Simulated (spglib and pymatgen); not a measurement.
Simulated powder pattern, Cu Kα, λ = 1.54184 Å (kinematic, ideal powder, no thermal factors, no anomalous dispersion; the 14 strongest lines at most, above 1 %, up to 2θ = 90°):

```csv
2θ (°),I/Imax (%)
8.43,46
23.35,16
25.46,15
35.79,42
36.62,24
37.10,100
37.77,24
38.55,87
39.69,30
43.10,27
46.29,52
48.13,36
51.68,30
65.09,15
```

**Question.** To which candidate does the pattern belong?
(A) Sc9Ni5Ge8, Immm (No. 71), a = 3.9228 Å, b = 9.0735 Å, c = 20.9871 Å, α = β = γ = 90.00°
(B) Sc4Co4Ge7, I4/mmm (No. 139), a = b = 13.2597 Å, c = 5.2294 Å, α = β = γ = 90.00°
(C) Sc7NiBr12, R-3, hexagonal axes (No. 148), a = b = 13.9471 Å, c = 9.5213 Å, α = β = 90.00°, γ = 120.00°
(D) Sc2Ge2O7, Fd-3m, origin choice 1 (No. 227), a = b = c = 9.6238 Å, α = β = γ = 90.00°

**Answer.** A, Sc9Ni5Ge8, Immm (No. 71), a = 3.9228 Å, b = 9.0735 Å, c = 20.9871 Å, α = β = γ = 90.00°

Other candidates: Sc4Co4Ge7, DFT-relaxed, Materials Project mp-1192696; Sc2Ge2O7, DFT-relaxed, Materials Project mp-757450; Sc7NiBr12, DFT-relaxed, Materials Project mp-1190159.

Structure: Materials Project mp-637866, relaxed with DFT. Analysis: spglib and pymatgen, 0.01 Å.
